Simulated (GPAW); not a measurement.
**Worked example: self-consistent single point of SrSi2Ag2 (P1, 5 atoms in the cell) in GPAW**

Computed with PBEsol, GPAW PAW datasets PBEsol (made by gpaw-setup) (plane waves; GPAW).

This input was run:

```python
from ase import Atoms
from ase.units import GPa
from gpaw import GPAW

atoms = Atoms(['Sr', 'Si', 'Si', 'Ag', 'Ag'],
              cell=[[-2.191755, 2.191755, 5.256255],
                    [2.191755, -2.191755, 5.256255],
                    [2.191755, 2.191755, -5.256255]],
              positions=[[0.015334, -0.019695, -0.028415],
                         [0.021188, 0.045937, 6.450629],
                         [0.011458, 0.036445, 4.104200],
                         [-0.016684, 2.144637, 2.584448],
                         [2.160463, -0.015572, 2.657904]],
              pbc=True)

calc = GPAW(mode={'name': 'pw', 'ecut': 550},
            xc='PBEsol',
            kpts={'size': (4, 4, 6), 'gamma': True},
            occupations={'name': 'fermi-dirac', 'width': 0.05},
            nbands=-11,
            convergence={'forces': 0.001},
            symmetry={'symmorphic': False, 'tolerance': 0.0005},
            maxiter=120,
            txt='-')

atoms.calc = calc

energy = atoms.get_potential_energy()
print('Energy (eV):', round(energy, 6))
forces = atoms.get_forces()
print('Forces (eV/Ang):')
print(forces.round(5))
stress = atoms.get_stress()
print('Stress (GPa, Voigt):', (stress / GPa).round(4))
```

Output, abridged:

```
Input parameters:
  convergence: {forces: 0.001}
  kpts: {gamma: True,
         size: (4, 4, 6)}
  maxiter: 120
  mode: {ecut: 550,
         name: pw}
  nbands: -11
  occupations: {name: fermi-dirac,
                width: 0.05}
  symmetry: {symmorphic: False,
             tolerance: 0.0005}
  xc: PBEsol

species:
  Sr:
    name: Strontium
    Z: 38.0
    valence: 10
    core: 28
    charge: 0.0
    file: Sr.PBEsol.gz

    # Using partial waves for Sr as LCAO basis

  Si:
    name: Silicon
    Z: 14.0
    valence: 4
    core: 10
    charge: 0.0
    file: Si.PBEsol.gz

    # Using partial waves for Si as LCAO basis

  Ag:
    name: Silver
    Z: 47.0
    valence: 17
    core: 30
    charge: 0.0
    file: Ag.PBEsol.gz

    # Using partial waves for Ag as LCAO basis

Reference energy: -391245.914220  # eV

Spin-paired calculation

Convergence criteria:
 Maximum [total energy] change in last 3 cyles: 0.0005 eV / valence electron
 Maximum integral of absolute [dens]ity change: 0.0001 electrons / valence electron
 Maximum integral of absolute [eigenst]ate change: 4e-08 eV^2 / valence electron
 Maximum change in the atomic [forces] across last 2 cycles: 0.001 eV/Ang OR
Maximum error relative to the maximum force is below inf
 Maximum number of scf [iter]ations: 120

Symmetries present (total): 1
Symmetries with fractional translations: 0
96 k-points: 4 x 4 x 6 Monkhorst-Pack grid + [1/8,1/8,1/12]
52 k-points in the irreducible part of the Brillouin zone
       k-points in crystal coordinates                weights
   0:     0.00000000    0.00000000    0.00000000          1/96
   1:     0.00000000    0.00000000    0.16666667          2/96
   2:     0.00000000    0.00000000    0.33333333          2/96
   [... 7 lines left out ...]
          ...
  51:     0.50000000    0.50000000    0.50000000          1/96

Wave functions: Plane wave expansion
  Cutoff energy: 550.000 eV
  Number of coefficients (min, max): 2944, 2993
  Pulay-stress correction: 0.000000 eV/Ang^3 (de/decut=0.000000)

Occupation numbers: Fermi-Dirac:
  width: 0.0500  # eV

Eigensolver

Densities:
  Coarse grid: 35*35*35 grid
  Fine grid: 70*70*70 grid
  Total Charge: 0.000000

Density mixing:
  Method: separate
  Backend: pulay
  Linear mixing parameter: 0.05
  old densities: 5
  Damping of long wavelength oscillations: 50

Hamiltonian:
  XC and Coulomb potentials evaluated on a 70*70*70 grid
  External potential:
    NoExternalPotential

XC parameters: PBEsol with 2 nearest neighbor stencil

Number of atoms: 5
Number of atomic orbitals: 37
Number of bands in calculation: 37
Number of valence electrons: 52
Bands to converge: occupied

Density initialized from atomic densities
  37 bands from LCAO basis set

Atomic positions and initial magnetic moments

Positions:
   0 Sr     0.015334   -0.019695   -0.028415    ( 0.0000,  0.0000,  0.0000)
   1 Si     0.021188    0.045937    6.450629    ( 0.0000,  0.0000,  0.0000)
   2 Si     0.011458    0.036445    4.104200    ( 0.0000,  0.0000,  0.0000)
   3 Ag    -0.016684    2.144637    2.584448    ( 0.0000,  0.0000,  0.0000)
   4 Ag     2.160463   -0.015572    2.657904    ( 0.0000,  0.0000,  0.0000)

Unit cell:
           periodic     x           y           z      points  spacing
  1. axis:    yes   -2.191755    2.191755    5.256255    35     0.1156
  2. axis:    yes    2.191755   -2.191755    5.256255    35     0.1156
  3. axis:    yes    2.191755    2.191755   -5.256255    35     0.0886

  Lengths:   6.102114   6.102114   6.102114
  Angles:  137.900356 137.900356  61.055642

Effective grid spacing dv^(1/3) = 0.1331

     iter     time        total  log10-change:
                         energy   eigst   dens  force
iter:   1 --:--:--   -24.506022
iter:   2 --:--:--   -23.639166   -1.56  -1.28
iter:   3 --:--:--   -22.092668   -1.35  -1.34
iter:   4 --:--:--   -22.146636   -2.65  -1.63
iter:   5 --:--:--   -22.042642   -2.60  -1.69
iter:   6 --:--:--   -22.031844   -3.66  -2.30
iter:   7 --:--:--   -22.020766c  -3.49  -2.35
iter:   8 --:--:--   -22.019782c  -4.55  -3.02
iter:   9 --:--:--   -22.019675c  -5.37  -3.10
iter:  10 --:--:--   -22.019631c  -5.57  -3.32
iter:  11 --:--:--   -22.019626c  -6.82  -3.48
iter:  12 --:--:--   -22.019641c  -6.01  -3.55
iter:  13 --:--:--   -22.019630c  -6.13  -3.82
iter:  14 --:--:--   -22.019627c  -7.16  -3.96
iter:  15 --:--:--   -22.019625c  -6.96  -4.08c
iter:  16 --:--:--   -22.019626c  -7.99c -4.25c
iter:  17 --:--:--   -22.019624c  -7.36  -4.33c
iter:  18 --:--:--   -22.019625c  -8.79c -4.83c -2.36
iter:  19 --:--:--   -22.019624c  -8.49c -4.89c -2.92
iter:  20 --:--:--   -22.019625c  -9.43c -5.20c -3.21c

Converged after 20 iterations.

Dipole moment: (-1.372019, -0.452649, 2.574868) |e|*Ang

Energy contributions relative to reference atoms: (reference = -391245.914220)

Kinetic:         +0.395164
Potential:       -0.298124
External:        +0.000000
XC:             -22.261339
Entropy (-ST):   -0.009199
Local:           +0.149274
SIC:             +0.000000
--------------------------
Free energy:    -22.024224
Extrapolated:   -22.019625

Showing only first 2 kpts
 Kpt  Band  Eigenvalues  Occupancy
  0    24      6.15229    2.00000
  0    25      7.47674    0.00007
  0    26      7.62735    0.00000
  0    27      7.89163    0.00000

  1    24      6.09680    2.00000
  1    25      6.28905    2.00000
  1    26      6.61149    1.99825
  1    27      9.76497    0.00000

Fermi level: 6.96356

No gap
No difference between direct/indirect transitions
Energy (eV): -22.019625

Forces in eV/Ang:
  0 Sr   -0.03794    0.18044    0.12403
  1 Si   -0.13372   -0.24426   -0.01977
  2 Si   -0.09824   -0.26992   -0.19138
  3 Ag    0.12675    0.20753    0.14797
  4 Ag    0.14315    0.12620   -0.06086

Stress tensor:
     0.014064     0.000512     0.000561
     0.000512     0.013904    -0.000024
     0.000561    -0.000024     0.013247
Stress (GPa, Voigt): [ 2.2532  2.2277  2.1224 -0.0038  0.0899  0.0821]
```

The run converged in 20 iterations. GPAW prints stress with tension positive.

The starting cell comes from a database of computed structures (which also holds hypothetical and non-ambient phases and stackings), without a prior relaxation at this level. Its atoms were displaced at random from the sites of space group no. 139.

Cost on one core of a shared machine: roughly 3 min.
